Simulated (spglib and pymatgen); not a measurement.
**Cu3SbF12 structure problem**

Space group Im-3m (No. 229); a = 7.744 Å, b = 7.744 Å, c = 7.744 Å, α = 90.00°, β = 90.00°, γ = 90.00°

```tsv
atom	site	symmetry	x	y	z
Cu	6b	4/mm.m	0.0000	0.0000	0.5000
Sb	2a	m-3m	0.0000	0.0000	0.0000
F	12d	-4m.2	0.0000	0.2500	0.5000
F	12e	4m.m	0.0000	0.0000	0.2430
```

Q: Which reflections appear in the electron diffraction pattern down [100]?

A: one of each Friedel pair, out to 0.58 1/Å (kinematic intensities, thin crystal, no double diffraction; above 0.5 % of the strongest):

| hkl | g (1/Å) | d (Å) | I (%) |
|---|---|---|---|
| 011 | 0.183 | 5.476 | 3.2 |
| 0 1 -1 | 0.183 | 5.476 | 3.2 |
| 020 | 0.258 | 3.872 | 98 |
| 002 | 0.258 | 3.872 | 98 |
| 022 | 0.365 | 2.738 | 17 |
| 0 2 -2 | 0.365 | 2.738 | 17 |
| 031 | 0.408 | 2.449 | 0.8 |
| 0 3 -1 | 0.408 | 2.449 | 0.8 |
| 013 | 0.408 | 2.449 | 0.8 |
| 0 1 -3 | 0.408 | 2.449 | 0.8 |
| 040 | 0.517 | 1.936 | 100 |
| 004 | 0.517 | 1.936 | 100 |
| 042 | 0.577 | 1.732 | 35 |
| 0 4 -2 | 0.577 | 1.732 | 35 |
| 024 | 0.577 | 1.732 | 35 |
| 0 2 -4 | 0.577 | 1.732 | 35 |

Coordinates from mp-1232290 of the Materials Project (computed, not measured). By spglib and pymatgen, symprec 0.01 Å.
